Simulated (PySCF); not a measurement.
Gas-phase reaction: 2 CCl₄ + 3 H₂ → 2 CH₃Cl + 3 Cl₂

Computed with PySCF and rigid-rotor harmonic-oscillator thermochemistry at 1 bar. Table values come from the NASA 1993 polynomials. † marks an energy on the PBE0/def2-TZVP geometry and frequencies. All species are closed-shell singlets.

PBE0/def2-QZVP† gives ΔH°(298 K) = -16.6 kJ.

Problem. What does M06-2X/def2-TZVP† give, and where does the table lie?

Solution. M06-2X/def2-TZVP†: 17.3 kJ. Table: 27.6 kJ.
